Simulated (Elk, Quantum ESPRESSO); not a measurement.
An Elk input for a self-consistent single point of MgGa3 (P-6m2, 4 atoms in the cell) (DFT, LDA (PW92), all-electron FP-LAPW, Elk's shipped species files, LAPW+lo basis):

```
tasks
  0

xctype
  3

rgkmax
  7.5

gmaxvr
  14.0

nxoapwlo
  1

stype
  0

swidth
  0.00367493

scale
  5.948922728

avec
    1.0000000000   -0.0000000249    0.0000000000
   -0.4999999785    0.8660254162    0.0000000000
    0.0000000000    0.0000000000    2.7594419468

sppath
  'species/'

atoms
  2   : nspecies
  'Mg.in'   : spfname
  1   : natoms; atposl, bfcmt below
  0.0000000000  0.0000000000  0.5000000000    0.0 0.0 0.0
  'Ga.in'   : spfname
  3   : natoms; atposl, bfcmt below
  0.0000000000  0.0000000000  0.0000000000    0.0 0.0 0.0
  0.6666666667  0.3333333333  0.7568600000    0.0 0.0 0.0
  0.6666666667  0.3333333333  0.2431400000    0.0 0.0 0.0

ngridk
  8 8 3
```

**Question.** Write the same calculation as an input for Quantum ESPRESSO.

**Answer.** This is the input that was run; spellings and numerical settings could be chosen otherwise.

```fortran
&control
  calculation = 'scf'
  prefix = 'MgGa3'
  outdir = './tmp/'
  pseudo_dir = './'
  tprnfor = .true.
  tstress = .true.
/
&system
  ibrav = 0
  nat = 4
  ntyp = 2
  ecutwfc = 50
  ecutrho = 250
  occupations = 'smearing'
  smearing = 'gauss'
  degauss = 0.0073499
/
&electrons
  conv_thr = 1.0e-11
  mixing_beta = 0.5
/
ATOMIC_SPECIES
Mg    24.3050  mg_lda_v1.4.uspp.F.UPF
Ga    69.7230  ga_lda_v1.4.uspp.F.UPF
CELL_PARAMETERS angstrom
   3.14803434     0.00000000     0.00000000
  -1.57401717     2.72627771     0.00000000
   0.00000000     0.00000000     8.68681800
ATOMIC_POSITIONS crystal
Mg    0.00000000    0.00000000    0.50000000
Ga    0.00000000    0.00000000    0.00000000
Ga    0.66666667    0.33333333    0.75686000
Ga    0.66666667    0.33333333    0.24314000
K_POINTS automatic
8 8 3  0 0 0
```

Basis, cutoffs, solver keys and any potentials are the target program's own. This input uses DFT, LDA (PZ), plane waves, GBRV 1.5 ultrasoft (LDA) pseudopotentials. LDA parametrisations can differ slightly between programs.

The starting cell comes from a database of computed structures (which also holds hypothetical and non-ambient phases and stackings), without a prior relaxation at this level. For this run, on top of that: lattice scaled by 0.98.
